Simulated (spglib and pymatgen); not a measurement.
**Cs$_{2}$LiVO$_{4}$: a form to analyse**

Cs2LiVO4: orthorhombic, a = 6.1320 Å, b = 12.5336 Å, c = 8.3338 Å, α = 90.00°, β = 90.00°, γ = 90.00°.

Give the spacings of the planes (1 -1 1) and (321) and the angle between them.

d(1 -1 1) = 4.595 Å, d(321) = 1.892 Å, angle between normals 44.9°; both lie in the zone [-3 2 5].

Compute d for (213) and (321) and their interplanar angle.

d(213) = 2.031 Å, d(321) = 1.892 Å, angle between normals 34.1°; both lie in the zone [-5 7 1].

Give the spacings of the planes (-1 0 3) and (-1 1 0) and the angle between them.

d(-1 0 3) = 2.530 Å, d(-1 1 0) = 5.508 Å, angle between normals 68.2°; both lie in the zone [-3 -3 -1].

Structure: Materials Project mp-541190, relaxed with DFT. (spglib and pymatgen; tolerance 0.01 Å.)
